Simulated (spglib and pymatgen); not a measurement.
## Tb₂SnAu₂: a form to analyse

The cell below is in an arbitrary setting: basis, origin, orientation and order of atoms are not standard.

```
CELL_PARAMETERS angstrom
     -7.91660     0.00000     0.00000
      7.91660     0.00000    -3.75258
     -7.91660    -7.91660     0.00000
ATOMIC_POSITIONS crystal
  Au 0.15794 0.54990 0.81897
  Au 0.90394 0.54990 0.31897
  Au 0.41194 0.54990 0.06497
  Au 0.15794 0.54990 0.56497
  Sn 0.65794 0.54990 0.69197
  Sn 0.65794 0.54990 0.19197
  Tb 0.31776 0.04990 0.86206
  Tb 0.99812 0.04990 0.52188
  Tb 0.65794 0.04990 0.02188
  Tb 0.65794 0.04990 0.36206
```

Problem. Determine the space group and list the independent atoms.

Solution. Tetragonal, point group 4/mmm, Pearson symbol tP10; the primitive cell holds 10 atoms. Sites, in one of the equivalent choices of origin:

Space group P4/mbm (No. 127); a = b = 7.917 Å, c = 3.753 Å, α = β = γ = 90.00°

```json
[
 {"atom": "Tb", "site": "4h", "symmetry": "m.2m", "x": "0.1701", "y": "0.3299", "z": "0.5000"},
 {"atom": "Sn", "site": "2a", "symmetry": "4/m..", "x": "0.0000", "y": "0.0000", "z": "0.0000"},
 {"atom": "Au", "site": "4g", "symmetry": "m.2m", "x": "0.3730", "y": "0.1270", "z": "0.0000"}
]
```

The structure is the DFT-relaxed one (GGA, GGA+U or r2SCAN) of Materials Project entry mp-1079634. By spglib and pymatgen, symprec 0.01 Å.
